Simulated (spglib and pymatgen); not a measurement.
```cif
data_O6RuSr2Ti
_chemical_formula_sum 'Sr2 Ti1 Ru1 O6'
_space_group_name_H-M_alt 'P4/mmm'
_space_group_IT_number 123
_space_group_name_Hall '-P 4 2'
_cell_length_a 3.94738
_cell_length_b 3.94738
_cell_length_c 7.95574
_cell_angle_alpha 90.000
_cell_angle_beta 90.000
_cell_angle_gamma 90.000
loop_
_atom_site_label
_atom_site_type_symbol
_atom_site_symmetry_multiplicity
_atom_site_Wyckoff_symbol
_atom_site_fract_x
_atom_site_fract_y
_atom_site_fract_z
_atom_site_occupancy
Sr1 Sr 2 h 0.50000 0.50000 0.25300 1
Ti1 Ti 1 b 0.00000 0.00000 0.50000 1
Ru1 Ru 1 a 0.00000 0.00000 0.00000 1
O1 O 2 g 0.00000 0.00000 0.25410 1
O2 O 2 e 0.00000 0.50000 0.50000 1
O3 O 2 f 0.00000 0.50000 0.00000 1
```

Decompose the zone-centre vibrations into irreducible representations and say which are IR or Raman active.

Point group 4/mmm, 10 atoms in the primitive cell, 30 modes. Γ = 2A1g + 2Eg + 6A2u + 2B2u + 8Eu. Acoustic: A2u + Eu. IR active: 5A2u + 7Eu. Raman active: 2A1g + 2Eg. Silent: 2B2u. (Labels as in phonopy's character tables, standard setting.)

Can this crystal be polar, piezoelectric or chiral, and how many independent tensor components has it?


| Quantity | Result |
|---|---|
| Point group | 4/mmm |
| Centre of inversion | yes |
| Chiral (Sohncke) group | no |
| Spontaneous polarisation | forbidden |
| Dielectric tensor | 2 independent; non-zero ε11, ε22, ε33 |
| Piezoelectric tensor | all zero |
| Elastic tensor | 6 independent; non-zero C11, C12, C13, C22, C23, C33, C44, C55, C66 |

(Cartesian frame: a along x, b in the xy plane; Voigt indices.)

The structure is the DFT-relaxed one (GGA, GGA+U or r2SCAN) of Materials Project entry mp-1218387. By spglib and pymatgen, symprec 0.01 Å.
